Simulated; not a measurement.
This cell was written in a non-standard basis with a shifted origin.

```cif
data_MnSi2
_chemical_formula_sum 'Mn1 Si2'
_space_group_name_H-M_alt 'P 1'
_space_group_IT_number 1
_cell_length_a 4.28613
_cell_length_b 3.10571
_cell_length_c 7.36157
_cell_angle_alpha 90.000
_cell_angle_beta 149.178
_cell_angle_gamma 111.241
loop_
_space_group_symop_operation_xyz
  'x, y, z'
loop_
_atom_site_label
_atom_site_type_symbol
_atom_site_fract_x
_atom_site_fract_y
_atom_site_fract_z
_atom_site_occupancy
Mn1 Mn 0.18980 0.21961 0.87023 1
Si1 Si 0.18980 0.21961 0.53297 1
Si2 Si 0.18980 0.21961 0.20749 1
```

Task: Find the space group, the conventional cell and the occupied Wyckoff positions.

Result: Tetragonal, point group 4/mmm, Pearson symbol tI6; the primitive cell holds 3 atoms. Sites, in one of the equivalent choices of origin:

Space group I4/mmm (No. 139); a = b = 3.1057 Å, c = 7.3616 Å, α = β = γ = 90.00°

```tsv
atom	site	symmetry	x	y	z
Mn	2a	4/mmm	0.0000	0.0000	0.0000
Si	4e	4mm	0.0000	0.0000	0.3373
```

Cell and atoms are relaxed ones (PBE, magnetic, in a state not proven the lowest, no dispersion term). These elements were put into this structure type; it need not be a real phase. Worked out with spglib and pymatgen to 0.01 Å.
